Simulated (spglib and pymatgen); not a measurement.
## Na₂CdO₂: one structure

This cell was written in a non-standard basis with a shifted origin.

```xyz
40
Lattice="0.1176 -1.6032 10.5043 -7.6056 0.1750 -5.2633 -6.7786 -9.7016 9.3454" Properties=species:S:1:pos:R:3 pbc="T T T"
Cd    -9.0278   -10.6042    14.5615
Cd    -7.3506    -7.3520     7.5988
Cd   -12.9986   -10.7111    14.5896
Cd   -12.6215    -9.6402     7.0570
Cd    -8.0600    -2.0426    -2.3332
Cd   -11.0274    -8.6820    12.4208
Cd    -4.2741    -2.1991     2.5844
Cd    -9.5731    -9.3810     7.0625
Na    -9.8316    -5.8048     7.3929
Na   -11.1862    -6.9120     4.9762
Na    -8.9110    -9.6330     9.9149
Na    -6.0769    -5.5916    10.3677
Na    -7.5840    -8.3133    12.3482
Na    -9.1610    -6.1562    10.3161
Na    -5.4716    -5.0529     7.4589
Na   -11.3758    -7.9559     9.6147
Na    -7.7195    -2.5408     2.4805
Na   -13.2202   -10.2527     9.8685
Na    -5.6733    -6.3397    13.0860
Na    -7.7543    -3.5623     5.1964
Na    -4.1665    -3.2707     5.4534
Na    -3.8721    -3.6573    10.1868
Na    -9.6202    -4.6511     2.6377
Na    -7.6040    -6.5451     4.7395
O     -9.3100    -7.7273     8.5589
O     -7.7192    -4.5073     1.3881
O     -4.1162    -5.4325    11.6235
O    -10.9982   -10.8616    15.9117
O     -5.9612    -3.5674     9.1563
O     -5.7338    -8.4891    13.8337
O     -1.9306    -2.9973     9.2541
O     -0.1099    -0.3743     1.5961
O     -9.3694    -8.5612    13.8924
O     -3.6063    -5.2610     6.2689
O     -7.6598    -5.3171     6.6938
O    -11.0561   -10.0719    10.7373
O     -2.3977    -2.6566     3.9126
O     -7.6127   -10.3179    16.2879
O     -5.3848    -7.2196     8.6247
O     -5.8999    -2.7588     3.9889
```

Problem. Reduce this cell to its standard setting and name the space group.

Solution. Monoclinic, point group 2, Pearson symbol mS80; the primitive cell holds 40 atoms. Sites, in one of the equivalent choices of origin:

Space group C2 (No. 5); a = 15.146 Å, b = 10.627 Å, c = 10.700 Å, α = 90.00°, β = 134.84°, γ = 90.00°

| atom | site | symmetry | x | y | z |
|---|---|---|---|---|---|
| Na | 4c | 1 | 0.1391 | 0.8990 | 0.0268 |
| Na | 4c | 1 | 0.3630 | 0.0931 | 0.2442 |
| Na | 4c | 1 | 0.0959 | 0.1235 | 0.1990 |
| Na | 4c | 1 | 0.4072 | 0.1351 | 0.0205 |
| Na | 4c | 1 | 0.3652 | 0.1474 | 0.5174 |
| Na | 4c | 1 | 0.3674 | 0.8575 | 0.0259 |
| Na | 4c | 1 | 0.1397 | 0.1470 | 0.7968 |
| Na | 4c | 1 | 0.1272 | 0.8564 | 0.2771 |
| Cd | 4c | 1 | 0.1383 | 0.0933 | 0.5148 |
| Cd | 4c | 1 | 0.1336 | 0.4012 | 0.2495 |
| Cd | 4c | 1 | 0.4032 | 0.3648 | 0.2863 |
| Cd | 4c | 1 | 0.1008 | 0.3778 | 0.4996 |
| O | 4c | 1 | 0.2894 | 0.2517 | 0.0450 |
| O | 4c | 1 | 0.0004 | 0.0017 | 0.7408 |
| O | 2b | 2 | 0.5000 | 0.2279 | 0.5000 |
| O | 2a | 2 | 0.0000 | 0.7827 | 0.0000 |
| O | 4c | 1 | 0.2453 | 0.4990 | 0.7097 |
| O | 4c | 1 | 0.2556 | 0.4968 | 0.2331 |
| O | 4c | 1 | 0.2051 | 0.2513 | 0.4585 |
| O | 4c | 1 | 0.0069 | 0.4938 | 0.2579 |
| O | 2a | 2 | 0.0000 | 0.2878 | 0.0000 |
| O | 2b | 2 | 0.5000 | 0.7205 | 0.5000 |

Coordinates from mp-758413 of the Materials Project (computed, not measured). (spglib and pymatgen; tolerance 0.01 Å.)
